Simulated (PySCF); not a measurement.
Na3, SMILES [Na][Na][Na] (connectivity only; charge and spin as stated), neutral, multiplicity 2.

Coordinates come from a B3LYP-D3(BJ)/def2-TZVP optimisation.

All values below come from PySCF with ωB97X/def2-TZVPD.

Isolated molecule, no solvent.

Estimate the frontier levels, dipole moment and polarisability. (The exact figures need the calculation; the answer reports its results.)


```yaml
"α spin, highest occupied and lowest empty level": -4.12 and -0.15 eV
"β spin, highest occupied and lowest empty level": -5.29 and -0.87 eV
dipole_moment: 0.81 D
quadrupole, principal values (traceless, Buckingham form, about the centre of nuclear charge): -7.35, -4.35, 11.70 D·Å
mean_static_polarisability: 456.3 bohr³ (67.61 Å³)
polarisability_principal_values: 286.8, 368.1, 713.9 bohr³
"⟨S²⟩": 0.768 (pure state 0.75)
```
